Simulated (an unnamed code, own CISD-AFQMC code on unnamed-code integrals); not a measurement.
CNS, SMILES `N#C[S+]` (lower triplet) (charge 1, multiplicity 3). The linear singlet lies higher and needs more than one determinant, so no gap is given.

Cartesian coordinates (Å):
SMILES: [S+]C#N
```xyz
3

N     -1.3294    -0.0014     0.0000
C     -0.1260     0.0015     0.0000
S      1.4555    -0.0002     0.0000
```
Charge +1, spin multiplicity 3.

Frozen-core correlation energies in cc-pVTZ at a geometry from B3LYP-D3(BJ)/def2-TZVP, on an HF energy of -489.51810 Ha (<S^2> = 2.45). Wave-function levels are from the unnamed code, the walk from an own CISD-AFQMC code on the unnamed code integrals (time step 0.005/Ha, trial state from CCSD amplitudes, largest double 0.08).

```
level    correlation energy (mHa)
-------  ------------------------
MP2                        -393.6
CCSD                       -445.4
CCSD(T)                    -471.2
```

What correlation energy does phaseless AFQMC give, and where does it lie among these levels?

-473.4 ± 0.4 mHa (one standard error). AFQMC minus each level: MP2 -79.8 mHa, CCSD -28.1 mHa, CCSD(T) -2.2 mHa. The trial state is poor here (a large double or spin contamination), so the constraint can bias the walk beyond its error bar.
